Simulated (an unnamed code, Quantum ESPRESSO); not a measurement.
An unnamed-code input for a self-consistent single point of Be3N2 (P1, 5 atoms in the cell) (DFT, LDA (PW92), plane waves, PAW files made with PBE):

Input for the unnamed code:
```yaml
# Be3N2
crystal:
  lattice:
    - [2.817780, 0.000000, 0.000000]
    - [-1.408890, 2.440269, 0.000000]
    - [0.000000, 0.000000, 4.667020]
  atoms:
    - { symbol: Be, position: [-0.001723, -0.012052, 0.003478] }
    - { symbol: Be, position: [0.670650, 0.333758, 0.650751] }
    - { symbol: Be, position: [0.337175, 0.671014, 0.351600] }
    - { symbol: N, position: [0.323890, 0.668591, 0.744676] }
    - { symbol: N, position: [0.670008, 0.338689, 0.249496] }
basis:
  ecutwfc: 420.0
kpoints:
  mp_grid:
    grid: [11, 11, 6]
hamiltonian:
  xc: lda
  pseudopotentials:
    paw: { folder: ./paw }
    kind: paw
scf:
  occupations:
    method: fixed
output:
  forces: true
  eigenvalues: true
  stress: true
```

### Question
Translate this input to Quantum ESPRESSO.

### Answer
This is the input that was run; spellings and numerical settings could be chosen otherwise.

```fortran
&CONTROL
  calculation = 'scf'
  outdir = './tmp'
  pseudo_dir = './'
  tprnfor = .true.
  tstress = .true.
/
&SYSTEM
  ibrav = 0
  nat = 5
  ntyp = 2
  ecutwfc = 40
  ecutrho = 200
  occupations = 'fixed'
  nbnd = 17
/
&ELECTRONS
  conv_thr = 1e-10
/
ATOMIC_SPECIES
Be     9.0122  be_lda_v1.4.uspp.F.UPF
N     14.0070  n_lda_v1.2.uspp.F.UPF
ATOMIC_POSITIONS {crystal}
Be   -0.001723000   -0.012052000    0.003478000
Be    0.670650000    0.333758000    0.650751000
Be    0.337175000    0.671014000    0.351600000
N     0.323890000    0.668591000    0.744676000
N     0.670008000    0.338689000    0.249496000
K_POINTS {automatic}
11 11 6  0 0 0
CELL_PARAMETERS {angstrom}
   2.817780000     0.000000000     0.000000000
  -1.408890000     2.440269000     0.000000000
   0.000000000     0.000000000     4.667020000
```

Basis settings and potentials, where a program has them, do not carry over. This input uses DFT, LDA (PZ), plane waves, GBRV 1.5 ultrasoft (LDA) pseudopotentials. LDA parametrisations can differ slightly between programs.

The starting cell comes from a database of computed structures (which also holds hypothetical and non-ambient phases and stackings), without a prior relaxation at this level. Its atoms were displaced at random from the sites of space group no. 164.
